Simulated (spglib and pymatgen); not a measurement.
**HoRh$_{2}$ in Fd-3m**

Space group Fd-3m, origin choice 1 (No. 227); a = b = c = 7.4715 Å, α = β = γ = 90.00°

```
atom  site  symmetry       x       y       z
----  ----  --------  ------  ------  ------
Ho      8b      -43m  0.5000  0.5000  0.5000
Rh     16c      .-3m  0.1250  0.1250  0.1250
```

Question: Generate every atomic position in the conventional cell.

Answer: 24 atoms, in fractional coordinates:

```
atom       x       y       z
----  ------  ------  ------
Ho    0.0000  0.0000  0.5000
Ho    0.0000  0.5000  0.0000
Ho    0.2500  0.2500  0.7500
Ho    0.2500  0.7500  0.2500
Ho    0.5000  0.0000  0.0000
Ho    0.5000  0.5000  0.5000
Ho    0.7500  0.2500  0.2500
Ho    0.7500  0.7500  0.7500
Rh    0.1250  0.1250  0.1250
Rh    0.1250  0.3750  0.3750
Rh    0.1250  0.6250  0.6250
Rh    0.1250  0.8750  0.8750
Rh    0.3750  0.1250  0.3750
Rh    0.3750  0.3750  0.1250
Rh    0.3750  0.6250  0.8750
Rh    0.3750  0.8750  0.6250
Rh    0.6250  0.1250  0.6250
Rh    0.6250  0.3750  0.8750
Rh    0.6250  0.6250  0.1250
Rh    0.6250  0.8750  0.3750
Rh    0.8750  0.1250  0.8750
Rh    0.8750  0.3750  0.6250
Rh    0.8750  0.6250  0.3750
Rh    0.8750  0.8750  0.1250
```

The structure is the DFT-relaxed one (GGA, GGA+U or r2SCAN) of Materials Project entry mp-546. Worked out with spglib and pymatgen to 0.01 Å.
